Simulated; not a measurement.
We look at the energy of one form of C over another. The value is E(A) − E(B), in meV per atom.

A: C (Ia-3), 8 atoms in the cell; this is a structure built by hand that this text hasn't matched to a measured one, k-point mesh 10×10×10 on the run's own vectors.
```yaml
crystal:
  lattice:
    - [-2.22728, 2.22728, 2.22728]
    - [2.22728, -2.22728, 2.22728]
    - [2.22728, 2.22728, -2.22728]
  atoms:
    - { symbol: C, position: [0.50000, 0.00000, 0.18815] }
    - { symbol: C, position: [0.68815, 0.68815, 0.68815] }
    - { symbol: C, position: [0.31185, 0.31185, 0.31185] }
    - { symbol: C, position: [0.00000, 0.81185, 0.50000] }
    - { symbol: C, position: [0.00000, 0.18815, 0.50000] }
    - { symbol: C, position: [0.50000, 0.00000, 0.81185] }
    - { symbol: C, position: [0.18815, 0.50000, 0.00000] }
    - { symbol: C, position: [0.81185, 0.50000, 0.00000] }
```

B: C (graphite, P6₃/mmc), 4 atoms in the cell, k-point mesh 18×18×6 on the run's own vectors.
```
CELL_PARAMETERS angstrom
      2.46499     0.00000     0.00000
     -1.23250     2.13474     0.00000
      0.00000     0.00000     6.74191
ATOMIC_POSITIONS crystal
  C  0.00000 0.00000 0.25000
  C  0.00000 0.00000 0.75000
  C  0.33333 0.66667 0.25000
  C  0.66667 0.33333 0.75000
```

Computed with an electronic-structure code (plane waves, PAW), the program's default PAW set, cutoff 420 eV, 500 eV for r2SCAN. The structures are at rest with PBE+D3(BJ); other levels are single points on them. Neutral cells; Fermi-Dirac smearing of at most 0.05 eV in the solids, energies taken to zero width. The lattices are those relaxed with PBE+D3(BJ), so at other levels the solids can be strained, which adds to the spread. A dispersion term (D3(BJ), or D4 for r2SCAN) was computed beside these levels and is taken off wherever the name lacks it. No zero-point or thermal terms. No structure search was made; lower ones may exist. No phonons were computed, so the higher form may be unstable once its symmetry is let go.

Estimate the value that PBE+D3(BJ) returns for this input.

778 meV/atom for A less B, so C (graphite, P6₃/mmc) (B) lies lower.

How does the value move with the functional?


| Functional | value (meV/atom) | less PBE+D3(BJ) |
|---|---|---|
| r2SCAN | 840 | 62 |
| r2SCAN+D4 | 825 | 47 |

The levels span 62 meV/atom, from PBE+D3(BJ) (778) to r2SCAN (840).

The program is a code for electronic structure.
